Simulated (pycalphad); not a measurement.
# Phase fractions of Al-8.7Sn-0.38Zn (at.%)

Source of the numbers: pycalphad with the COST 507 light-alloy database (1999); pressure 1 atm. These are 1990s assessments: newer ones move some temperatures and phases. Amounts are mole fractions of atoms.

```
T (°C)  LIQUID  FCC_A1  BCT_A5
------  ------  ------  ------
627      1.000       -       -
577      0.199   0.801       -
527      0.131   0.869       -
477      0.112   0.888       -
427      0.102   0.898       -
377      0.097   0.903       -
327      0.093   0.907       -
277      0.091   0.909       -
227      0.089   0.911       -
177          -   0.913   0.087
127          -   0.913   0.087
77           -   0.913   0.087
```

FCC_A1 is fcc; BCT_A5 is bct (Sn).
